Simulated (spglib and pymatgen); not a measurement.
## Si$_{3}$Rh$_{5}$: a form to analyse

An unreduced description of a crystal follows.

```cif
data_Rh10Si6
_chemical_formula_sum 'Rh10 Si6'
_space_group_name_H-M_alt 'P 1'
_space_group_IT_number 1
_cell_length_a 6.60310
_cell_length_b 5.35039
_cell_length_c 12.17958
_cell_angle_alpha 116.059
_cell_angle_beta 57.170
_cell_angle_gamma 144.124
loop_
_space_group_symop_operation_xyz
  'x, y, z'
loop_
_atom_site_label
_atom_site_type_symbol
_atom_site_fract_x
_atom_site_fract_y
_atom_site_fract_z
_atom_site_occupancy
Rh1 Rh 0.00466 0.90788 0.96981 1
Rh2 Rh 0.79228 0.24754 0.18219 1
Rh3 Rh 0.57990 0.58720 0.39457 1
Rh4 Rh 0.68487 0.58102 0.78960 1
Rh5 Rh 0.50466 0.08720 0.46981 1
Rh6 Rh 0.07990 0.40788 0.89457 1
Rh7 Rh 0.29228 0.74754 0.68219 1
Rh8 Rh 0.89969 0.91406 0.57478 1
Rh9 Rh 0.18487 0.41406 0.28960 1
Rh10 Rh 0.39969 0.08102 0.07478 1
Si1 Si 0.13666 0.84137 0.33781 1
Si2 Si 0.44790 0.65371 0.02657 1
Si3 Si 0.94790 0.34137 0.52657 1
Si4 Si 0.63666 0.15371 0.83781 1
Si5 Si 0.29228 0.24754 0.68219 1
Si6 Si 0.79228 0.74754 0.18219 1
```

Problem. Determine the space group and list the independent atoms.

Solution. Orthorhombic, point group mmm, Pearson symbol oP16; the primitive cell holds 16 atoms. Sites, in one of the equivalent choices of origin:

Space group Pbam (No. 55); a = 5.3504 Å, b = 10.2343 Å, c = 3.8697 Å, α = β = γ = 90.00°

| atom | site | symmetry | x | y | z |
|---|---|---|---|---|---|
| Si | 4h | ..m | 0.4062 | 0.1556 | 0.5000 |
| Si | 2a | ..2/m | 0.0000 | 0.0000 | 0.0000 |
| Rh | 4h | ..m | 0.3335 | 0.3926 | 0.5000 |
| Rh | 4g | ..m | 0.1603 | 0.2124 | 0.0000 |
| Rh | 2c | ..2/m | 0.0000 | 0.5000 | 0.0000 |

Coordinates from mp-21012 of the Materials Project (computed, not measured). Analysis: spglib and pymatgen, 0.01 Å.
